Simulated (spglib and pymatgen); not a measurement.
Space group Pmmn, origin choice 1 (No. 59); a = 3.530 Å, b = 3.952 Å, c = 9.306 Å, α = β = γ = 90.00°

```
atom  site  symmetry       x       y       z
----  ----  --------  ------  ------  ------
Ti      2b       mm2  0.5000  0.0000  0.0757
I       2a       mm2  0.0000  0.0000  0.3118
N       2a       mm2  0.0000  0.0000  0.9665
```

**Question.** How many optical modes are there at Γ, of which symmetry, and which show in IR and Raman spectra?

**Answer.** Point group mmm, 6 atoms in the primitive cell, 18 modes. Γ = 3Ag + 3B2g + 3B3g + 3B1u + 3B2u + 3B3u. Acoustic: B1u + B2u + B3u. IR active: 2B1u + 2B2u + 2B3u. Raman active: 3Ag + 3B2g + 3B3g. Silent: none. (Labels as in phonopy's character tables, standard setting.)

Structure: Materials Project mp-27848, relaxed with DFT. Analysis: spglib and pymatgen, 0.01 Å.
